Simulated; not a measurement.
The band gap in a series of structures.

Cell A: Al2O3 (corundum, R-3c), 10 atoms in the cell, the relaxed perfect crystal repeated, atoms not moved again, k-point mesh 5×2×15 on the run's own vectors.

Cell B: a slab of Al2O3 (corundum, R-3c) cut along (0001), 30 atoms, hexagonal cell of 4.81 Å (20.0 Å²), symmetry P-3 within 0.02 Å, 11.1 Å thick under 17 Å of vacuum, in-plane vectors held at the crystal's; planes from bottom to top: AlO3 | Al2 | O3 | Al × 2 | O3 | Al × 2 | O3 | Al × 2 | O3 | Al2 | AlO3; added, foreign or displaced atoms, within the planes: two times Al bound to 3 O at 1.70 Å; spin state with PBE: run without spin, k-point mesh 7×7×1.
```
Al2O3
1.0
    4.80801     0.00000     0.00000
   -2.40401     4.16386     0.00000
    0.00000     0.00000    28.62885
Al O
12 18
Direct
  0.00000   0.00000   0.69445
  0.33333   0.66667   0.30555
  0.66667   0.33333   0.66021
  0.66667   0.33333   0.33979
  0.33333   0.66667   0.41600
  0.66667   0.33333   0.43181
  0.00000   0.00000   0.34922
  0.00000   0.00000   0.49082
  0.66667   0.33333   0.56819
  0.00000   0.00000   0.58400
  0.33333   0.66667   0.50918
  0.33333   0.66667   0.65078
  0.32347   0.01534   0.30914
  0.00987   0.65133   0.69086
  0.98466   0.30812   0.30914
  0.34867   0.35854   0.69086
  0.69188   0.67653   0.30914
  0.64146   0.99013   0.69086
  0.63899   0.66539   0.46185
  0.35604   0.33444   0.38485
  0.33461   0.97361   0.46185
  0.66556   0.02160   0.38485
  0.02639   0.36101   0.46185
  0.97840   0.64396   0.38485
  0.97729   0.33223   0.61515
  0.69434   0.00128   0.53815
  0.66777   0.64507   0.61515
  0.99872   0.69306   0.53815
  0.35493   0.02271   0.61515
  0.30694   0.30566   0.53815
```

Cell C: a slab of Al2O3 (corundum, R-3c) cut along (1 0 -1 0), 90 atoms, rectangular cell of 4.81 × 13.12 Å (63.1 Å²), symmetry P2/c within 0.02 Å, 12.4 Å thick under 15 Å of vacuum, in-plane vectors held at the crystal's; planes from bottom to top: Al4O6 × 9; added, foreign or displaced atoms, above the top plane and below the bottom plane: four times O bound to 2 Al at 1.73–1.76 Å; spin state with PBE: run without spin, k-point mesh 5×2×1.
```xyz
90
Lattice="4.8080 0.0000 0.0000 0.0000 13.1213 0.0000 0.0000 0.0000 27.3301" Properties=species:S:1:pos:R:3 pbc="T T T"
Al     4.0011    11.1610    10.8879
Al     1.5407    10.6074     9.1303
Al     3.9266    12.8495     8.2735
Al     4.1203     8.9181     8.1767
Al     1.5299     6.6501     9.6409
Al     4.0867     6.2888     8.2735
Al     3.9992     8.5087    10.9098
Al     4.0123     4.6004    10.8879
Al     3.8930     2.3575     8.1767
Al     4.0142     1.9481    10.9098
Al     1.6646     4.0467     9.1303
Al     1.6754     0.0894     9.6409
O      3.1815     9.7857     9.5057
O      2.3788    12.0361    10.8662
O      0.6287     9.8507    10.8237
O      0.1491    12.0434     9.4988
O      0.6747     9.8666     7.8102
O      2.3416    12.1155     8.2747
O      0.8637     5.5548     8.2747
O      4.8070     7.6577     9.4534
O      3.0562     5.4827     9.4988
O      3.2555     7.5655     7.4544
O      0.8265     5.4755    10.8662
O      2.3449     7.6425    10.9809
O      0.8605     1.0818    10.9809
O      2.5306     3.3060     7.8102
O     -0.0501     1.0048     7.4544
O      2.5766     3.2901    10.8237
O      3.2064     1.0971     9.4534
O      4.8318     3.2250     9.5057
Al     1.6050    11.1840    15.0120
Al     4.0082    10.6878    13.6572
Al     1.6050    12.8718    12.3181
Al     1.5717     9.0238    12.2421
Al     4.0052     6.8073    13.6729
Al     1.6003     6.3111    12.3181
Al     1.6336     8.4714    15.0880
Al     1.6003     4.6233    15.0120
Al     1.6336     2.4631    12.2421
Al     1.5717     1.9107    15.0880
Al     4.0052     4.1272    13.6572
Al     4.0082     0.2466    13.6729
O      0.8673     9.8485    13.7749
O      4.7475    12.0343    14.9370
O      3.0758     9.8149    15.0299
O      2.5515    12.0279    13.6650
O      3.2578     9.8313    12.1413
O      4.7475    12.0215    12.3931
O      3.2658     5.4609    12.3931
O      2.3380     7.6466    13.5552
O      0.6539     5.4672    13.6650
O      0.1295     7.6802    12.3002
O      3.2658     5.4736    14.9370
O      4.7556     7.6639    15.1888
O      3.2578     1.1032    15.1888
O      4.7556     3.2706    12.1413
O      3.0758     1.1195    12.3002
O      0.1295     3.2543    15.0299
O      0.8673     1.0859    13.5552
O      2.3380     3.2878    13.7749
Al     3.9266    11.2063    19.0566
Al     1.6754    10.8451    17.6892
Al     4.0011    12.8947    16.4422
Al     4.0142     8.9864    16.4203
Al     1.6646     6.8877    18.1998
Al     4.0123     6.3341    16.4422
Al     3.8930     8.5770    19.1534
Al     4.0867     4.6456    19.0566
Al     3.9992     2.4257    16.4203
Al     4.1203     2.0163    19.1534
Al     1.5299     4.2844    17.6892
Al     1.5407     0.3271    18.1998
O      3.2064     9.8374    17.8767
O      2.3416    11.9403    19.0554
O     -0.0501     9.9296    19.8757
O      0.1491    12.0124    17.8313
O      0.8605     9.8526    16.3492
O      2.3788    12.0197    16.4639
O      0.8265     5.4590    16.4639
O      4.8318     7.7094    17.8244
O      3.0562     5.4518    17.8313
O      2.5766     7.6444    16.5064
O      0.8637     5.3796    19.0554
O      2.5306     7.6285    19.5199
O      0.6747     1.0678    19.5199
O      2.3449     3.2920    16.3492
O      0.6287     1.0837    16.5064
O      3.2555     3.3689    19.8757
O      3.1815     1.1488    17.8244
O      4.8070     3.2767    17.8767
```

All numbers come from an electronic-structure code, plane waves with PAW, its PAW set soft_1, cutoff 420 eV, 500 eV for r2SCAN. The structures are at rest with PBE, within the held lattices; other levels are single points on them. Neutral cells; Fermi-Dirac smearing of at most 0.05 eV in the solids, energies taken to zero width. The lattices are those relaxed with PBE, so at other levels the solids can be strained, which adds to the spread. Larger cells are relaxed from a start prepared with the learned potential CHGNet, on a coarser mesh till forces fall under 0.03 eV/Å, which some starts already meet. The structures are the rest points that the relaxations reached, not proven lowest. No correction for cell size. A dispersion term ran beside these levels; it doesn't touch the electrons. Gaps are highest filled to lowest empty Kohn-Sham level on the run's k-point mesh, states of defects and surfaces included; edges off the mesh make the true gap smaller, and under 0.08 eV counts as none; a gap is called direct where the least direct separation is within 0.02 eV of it.

Give the band gap (eV) at the level r2SCAN, cell by cell.


| cell | r2SCAN |
|---|---|
| A | 6.74 |
| B | 5.59 |
| C | 4.78 |

With r2SCAN the value is lowest for C and highest for A.

And at the other levels?


| cell | PBE |
|---|---|
| A | 5.86 |
| B | 4.78 |
| C | 4.06 |

With PBE the value is lowest for C and highest for A.
